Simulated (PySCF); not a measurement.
Gas-phase reaction: 2 CH3SiH2 + 3 Si(CH3)4 → 5 vinylsilane + 4 CH4

Computed with PySCF and rigid-rotor harmonic-oscillator thermochemistry at 1 bar. † marks an energy on the PBE0/def2-TZVP geometry and frequencies; other levels use their own. Open shells (unrestricted): CH3SiH2 (multiplicity 2); the rest are closed-shell singlets. CH3SiH2: computed as isolated molecules; such fragments, hydroxides, amides, oligomers or adducts are transient or little studied in the gas.

PBE0/def2-TZVP gives ΔH°(298 K) = 593 kJ.

Question: What do PBE0/def2-SVP†, ωB97M-V/def2-TZVP†, r2SCAN/def2-TZVP† give?

Answer: PBE0/def2-SVP†: 599 kJ; ωB97M-V/def2-TZVP†: 548 kJ; r2SCAN/def2-TZVP†: 599 kJ. For scale, ΔH°(298 K) is 593 kJ at this level, 548 kJ at ωB97M-V/def2-TZVP†, and runs from 25 to 694 kJ over the 18 levels computed († marks an energy on the PBE0/def2-TZVP geometry).
